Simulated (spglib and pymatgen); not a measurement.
```yaml
crystal:
  lattice:
    - [5.65929, 0.00000, 0.00000]
    - [0.00000, 5.93605, 0.00000]
    - [-5.62832, 0.00000, 8.20811]
  atoms:
    - { symbol: Ca, position: [0.49980, 0.75300, 0.50050] }
    - { symbol: Ca, position: [0.49980, 0.24700, 0.00050] }
    - { symbol: Ca, position: [0.26920, 0.80460, 0.75520] }
    - { symbol: Ca, position: [0.26920, 0.19540, 0.25520] }
    - { symbol: Nd, position: [0.72950, 0.69340, 0.24450] }
    - { symbol: Nd, position: [0.72950, 0.30660, 0.74450] }
    - { symbol: Ta, position: [0.99840, 0.24900, 0.49860] }
    - { symbol: Ta, position: [0.99840, 0.75100, 0.99860] }
    - { symbol: O, position: [0.10890, 0.19320, 0.72920] }
    - { symbol: O, position: [0.10890, 0.80680, 0.22920] }
    - { symbol: O, position: [0.88650, 0.30750, 0.27070] }
    - { symbol: O, position: [0.88650, 0.69250, 0.77070] }
    - { symbol: O, position: [0.75990, 0.03600, 0.92790] }
    - { symbol: O, position: [0.75990, 0.96400, 0.42790] }
    - { symbol: O, position: [0.24350, 0.46890, 0.07140] }
    - { symbol: O, position: [0.24350, 0.53110, 0.57140] }
    - { symbol: O, position: [0.34590, 0.07500, 0.55380] }
    - { symbol: O, position: [0.34590, 0.92500, 0.05380] }
    - { symbol: O, position: [0.65830, 0.42790, 0.44810] }
    - { symbol: O, position: [0.65830, 0.57210, 0.94810] }
```

Q: Write the same structure as an XYZ file.

A: 
```xyz
20
Lattice="5.6593 0.0000 0.0000 0.0000 5.9360 0.0000 -5.6283 0.0000 8.2081" Properties=species:S:1:pos:R:3 pbc="T T T"
Ca     0.0115     4.4698     4.1082
Ca     2.8257     1.4662     0.0041
Ca    -2.7270     4.7761     6.1988
Ca     0.0871     1.1599     2.0947
Nd     2.7523     4.1161     2.0069
Nd    -0.0618     1.8200     6.1109
Ta     2.8440     1.4781     4.0926
Ta     0.0298     4.4580     8.1966
O     -3.4879     1.1468     5.9854
O     -0.6737     4.7892     1.8813
O      3.4934     1.8253     2.2219
O      0.6792     4.1107     6.3260
O     -0.9220     0.2137     7.6163
O      1.8921     5.7224     3.5123
O      0.9762     2.7834     0.5861
O     -1.8380     3.1526     4.6901
O     -1.1594     0.4452     4.5457
O      1.6547     5.4908     0.4416
O      1.2035     2.5400     3.6781
O     -1.6107     3.3960     7.7821
```

The structure is the DFT-relaxed one (GGA, GGA+U or r2SCAN) of Materials Project entry mp-1227405. Worked out with spglib and pymatgen to 0.01 Å.
